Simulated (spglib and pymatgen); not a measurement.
Data:

```yaml
crystal:
  lattice:
    - [6.70650, 0.00000, 0.00000]
    - [0.00000, 15.65354, 0.00000]
    - [0.00000, 0.00000, 4.08526]
  atoms:
    - { symbol: La, position: [0.27249, 0.84417, 0.00000] }
    - { symbol: La, position: [0.72751, 0.15583, 0.00000] }
    - { symbol: La, position: [0.77249, 0.65583, 0.50000] }
    - { symbol: La, position: [0.22751, 0.34417, 0.50000] }
    - { symbol: La, position: [0.72051, 0.93517, 0.50000] }
    - { symbol: La, position: [0.27949, 0.06483, 0.50000] }
    - { symbol: La, position: [0.22051, 0.56483, 0.00000] }
    - { symbol: La, position: [0.77949, 0.43517, 0.00000] }
    - { symbol: S, position: [0.21332, 0.70134, 0.50000] }
    - { symbol: S, position: [0.78668, 0.29866, 0.50000] }
    - { symbol: S, position: [0.71332, 0.79866, 0.00000] }
    - { symbol: S, position: [0.28668, 0.20134, 0.00000] }
    - { symbol: S, position: [0.00000, 0.00000, 0.00000] }
    - { symbol: S, position: [0.50000, 0.50000, 0.50000] }
    - { symbol: N, position: [0.87345, 0.58324, 0.00000] }
    - { symbol: N, position: [0.12655, 0.41676, 0.00000] }
    - { symbol: N, position: [0.37345, 0.91676, 0.50000] }
    - { symbol: N, position: [0.62655, 0.08324, 0.50000] }
```

### Question
What is the symmetry of this crystal? Give space group, standard cell and sites.

### Answer
Orthorhombic, point group mmm, Pearson symbol oP18; the primitive cell holds 18 atoms. Sites, in one of the equivalent choices of origin:

Space group Pnnm (No. 58); a = 6.7065 Å, b = 15.6535 Å, c = 4.0853 Å, α = β = γ = 90.00°

```csv
atom,site,symmetry,x,y,z
La,4g,..m,0.7275,0.1558,0.0000
La,4g,..m,0.2205,0.5648,0.0000
S,4g,..m,0.2867,0.2013,0.0000
S,2a,..2/m,0.0000,0.0000,0.0000
N,4g,..m,0.1266,0.4168,0.0000
```

Structure: Materials Project mp-556958, relaxed with DFT. (spglib and pymatgen; tolerance 0.01 Å.)
